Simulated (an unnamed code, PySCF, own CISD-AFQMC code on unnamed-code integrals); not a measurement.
H2BO, SMILES `B[O+]` (lower singlet) (charge 1, multiplicity 1). This singlet lies 2.14 eV below the relaxed triplet at the level B3LYP-D3(BJ)/def2-TZVP (PySCF).

Z-matrix (Å, degrees):
```
B
O 1 1.1834
H 1 1.3443 2 160.97
H 3 0.8762 1 70.98 2 -180.00
```
Charge +1, spin multiplicity 1.

Frozen-core correlation energies in cc-pVTZ at a geometry from B3LYP-D3(BJ)/def2-TZVP, on an HF energy of -100.32109 Ha (<S^2> = 0.00). Wave-function levels are from the unnamed code, the walk from an own CISD-AFQMC code on the unnamed code integrals (time step 0.005/Ha, trial state from CCSD amplitudes, largest double 0.07).

| level | correlation energy (mHa) |
|---|---|
| MP2 | -351.2 |
| CCSD | -351.0 |
| CCSD(T) | -368.5 |

What correlation energy does phaseless AFQMC give, and where does it lie among these levels?

-369.2 ± 0.4 mHa (one standard error). AFQMC minus each level: MP2 -18.0 mHa, CCSD -18.2 mHa, CCSD(T) -0.7 mHa.
